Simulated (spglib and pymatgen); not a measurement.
**K₃Na(SeO₄)₂ in P-3m1**

```cif
data_K3NaO8Se2
_chemical_formula_sum 'K3 Na1 Se2 O8'
_space_group_name_H-M_alt 'P-3m1'
_space_group_IT_number 164
_space_group_name_Hall '-P 3 2"'
_cell_length_a 5.81410
_cell_length_b 5.81410
_cell_length_c 7.45643
_cell_angle_alpha 90.000
_cell_angle_beta 90.000
_cell_angle_gamma 120.000
loop_
_atom_site_label
_atom_site_type_symbol
_atom_site_symmetry_multiplicity
_atom_site_Wyckoff_symbol
_atom_site_fract_x
_atom_site_fract_y
_atom_site_fract_z
_atom_site_occupancy
K1 K 1 b 0.00000 0.00000 0.50000 1
K2 K 2 d 0.66667 0.33333 0.16124 1
Na1 Na 1 a 0.00000 0.00000 0.00000 1
Se1 Se 2 d 0.33333 0.66667 0.27856 1
O1 O 6 i 0.17966 0.35933 0.19764 1
O2 O 2 d 0.33333 0.66667 0.49787 1
```

**Question.** What layers does a cut along (110) meet, and what is the surface unit cell?

**Answer.** Surface mesh 7.456 Å × 10.070 Å, angle 90.0°, area 75.09 Å². The stacking repeats (up to a lateral shift) every 2.907 Å. Layers (atoms within 0.1 Å grouped), per mesh:

```
layer  height (Å)         atoms  gap to next (Å)
-----  ----------  ------------  ---------------
1            0.00            O2             0.23
2            0.23            O2             1.34
3            1.57  K3 O4 Se2 Na             1.34
```

The structure is the DFT-relaxed one (GGA, GGA+U or r2SCAN) of Materials Project entry mp-8696. By spglib and pymatgen, symprec 0.01 Å.
